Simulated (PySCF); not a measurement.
Gas-phase reaction: 4 ClF + 4 CF₂ → 3 CF₄ + CCl₄

Method: PySCF energies plus ideal-gas RRHO corrections (1 bar). The comparison is the NASA 1993 polynomial table, which mixes measured and estimated data. After a fit of one offset per element over all species, the range-separated, M06-2X, PBE0/def2-QZVP and CCSD(T)/def2-TZVPP enthalpies, where run, lie to one side of the table for CF₂ (-21 kJ/mol): a fault of the table's entry, another state or a shared error of the levels is possible; this was not checked at source. † marks an energy on the PBE0/def2-TZVP geometry and frequencies; other levels use their own. MP2 freezes the core. All species are closed-shell singlets. MP2 isn't extrapolated to the basis-set limit. The table's entry may be an old estimate for ClF, CF₂ (not checked at source).

```tsv
level	ΔH°(298 K), kJ
table	-1965.9
HF/def2-TZVP†	-1862.9
M06-2X/def2-TZVP†	-1947.0
MP2/def2-SVP†	[?]
PBE/def2-SVP	-2051.8
PBE/def2-TZVP†	[?]
PBE0/def2-QZVP†	-1949.9
PBE0/def2-SVP†	[?]
r2SCAN/def2-TZVP†	[?]
```

Q: Fill in the missing entries.

A: 
- MP2/def2-SVP†, ΔH°(298 K), kJ: -2157.3
- PBE/def2-TZVP†, ΔH°(298 K), kJ: -1849.6
- PBE0/def2-SVP†, ΔH°(298 K), kJ: -2160.7
- r2SCAN/def2-TZVP†, ΔH°(298 K), kJ: -1978.0
